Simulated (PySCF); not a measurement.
C₂H₇GaO. Atoms are numbered in the order given.

```xyz
11

Ga    -0.3596    -0.6307     0.0000
H     -1.3748    -1.8223     0.0000
C     -0.6786     1.3295     0.0000
C      0.5958     2.1810     0.0000
H     -1.3084     1.5608    -0.8775
H     -1.3084     1.5608     0.8775
H      1.2205     1.9828     0.8870
H      1.2205     1.9828    -0.8870
H      0.3716     3.2614     0.0000
O      1.3515    -1.1938     0.0000
H      2.0101    -0.4874     0.0000
```
Charge 0, spin multiplicity 1.

The structure is a stationary point at B3LYP-D3(BJ)/def2-SVP. The structure was generated by enumeration; whether it is a known compound was not checked. One conformer was computed; it need not be the lowest.

Calculation: PBE/def2-TZVP in PySCF.

Gas-phase values at a fixed geometry.

Computed frontier levels, gap, dipole moment and polarisability:
- highest occupied level: -6.38 eV
- lowest empty level: -1.50 eV
- orbital gap: 4.88 eV
- dipole moment: 2.22 D
- quadrupole, principal values (traceless, Buckingham form, about the centre of nuclear charge): -6.96, 2.75, 4.21 D·Å
- mean static polarisability: 58.6 bohr³ (8.68 Å³)
- polarisability, principal values: 45.8, 59.1, 70.8 bohr³
